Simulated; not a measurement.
Input file for the program: R-r2SCAN/def2-TZVPP on C2H6GeO (SMILES C=[CH][GeH2][OH]), a point of a torsion scan.

Input for the program:
```yaml
crystal:
  periodic: [false, false, false]
  atoms:
    - {symbol: C, position_ang: [1.73651606, -0.36184911, 0.03430414]}
    - {symbol: C, position_ang: [0.75141357, 0.39062018, -0.42534752]}
    - {symbol: Ge, position_ang: [-1.03684219, 0.48003156, 0.37022673]}
    - {symbol: O, position_ang: [-2.23598484, -0.02073953, -0.79600959]}
    - {symbol: H, position_ang: [1.60760221, -0.98618150, 0.90422149]}
    - {symbol: H, position_ang: [2.71100863, -0.39087199, -0.43067399]}
    - {symbol: H, position_ang: [0.92616290, 1.00622242, -1.30153933]}
    - {symbol: H, position_ang: [-1.39071738, 1.88639354, 0.80937504]}
    - {symbol: H, position_ang: [-1.26184980, -0.50280780, 1.47581875]}
    - {symbol: H, position_ang: [-2.24907461, 0.42183931, -1.64162752]}
basis:
  gaussian:
    orbitals: def2-TZVPP
hamiltonian:
  xc: {name: r2SCAN}
scf: {lower_state_search: off}
```

The log:

```
WARN dft: RAYON_NUM_THREADS=1 ignored (pool sized by the plan → 1); use --threads N
Functional definition: r2SCAN
these checks for a lower state are left out or cut short: stability, starts, cluster_reference, orbital_swaps, neighbouring_geometries, increment
integrals: 0.14 GiB planned
1223 factors; their error is unknown
mean field: 1.00 GiB planned
mean field evaluation 1: about -60723.9222 eV, gradient 8.0e1 eV
mean field evaluation 2: about -60698.0146 eV, gradient 1.4e2 eV
mean field evaluation 4: about -60735.7088 eV, gradient 1.0e1 eV
mean field evaluation 8: about -60735.9456 eV, gradient 1.1e-1 eV
mean field evaluation 16: about -60735.9269 eV, gradient 6.6e-4 eV
mean field -60735.92693003 eV, -2232.0041463888 hartree, gradient 4.2e-6 eV, S^2 0.000000; 0 other end points of the search recorded, 0 dependent functions left out
reference -60735.92694166 eV, -2232.0041468162 hartree; 29, 29 occupied and 196, 196 virtual orbitals, 1223 factors
Total energy: -60735.92694166 eV, -2232.0041468162 hartree
Checks for a lower state left out: stability, starts, cluster_reference, orbital_swaps, neighbouring_geometries, increment
```

The calculation finished and met its thresholds.

Cost: about 4 core-seconds (a rough figure).
